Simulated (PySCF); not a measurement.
Gas-phase reaction: (CH3)2Si + 2 Cl2 ⇌ CH3SiHCl2 + CH2Cl2

Energies from PySCF (xtb for GFN2), thermal terms from the rigid-rotor harmonic-oscillator model, ideal gas at 1 bar. † marks an energy on the PBE0/def2-TZVP geometry and frequencies; other levels use their own. CCSD(T) freezes the core. All species are closed-shell singlets. (CH3)2Si: computed as isolated molecules; such fragments, hydroxides, amides, oligomers or adducts are transient or little studied in the gas. CCSD(T) isn't extrapolated to the basis-set limit.

| level | ΔH°(298 K), kJ |
|---|---|
| BLYP/def2-TZVP† | ___ |
| CCSD(T)/def2-TZVPP† | -633 |
| GFN2-xTB | -496 |
| HF/def2-TZVP† | ___ |
| M06-2X/def2-TZVP† | -629 |
| PBE/def2-SVP | ___ |
| PBE0/def2-QZVP† | ___ |
| PBE0/def2-TZVP | -631 |
| LDA/def2-TZVP† | -637 |

Q: Some entries are withheld; supply them.

A: 
- BLYP/def2-TZVP†, ΔH°(298 K), kJ: -567
- HF/def2-TZVP†, ΔH°(298 K), kJ: -655
- PBE/def2-SVP, ΔH°(298 K), kJ: -620
- PBE0/def2-QZVP†, ΔH°(298 K), kJ: -626
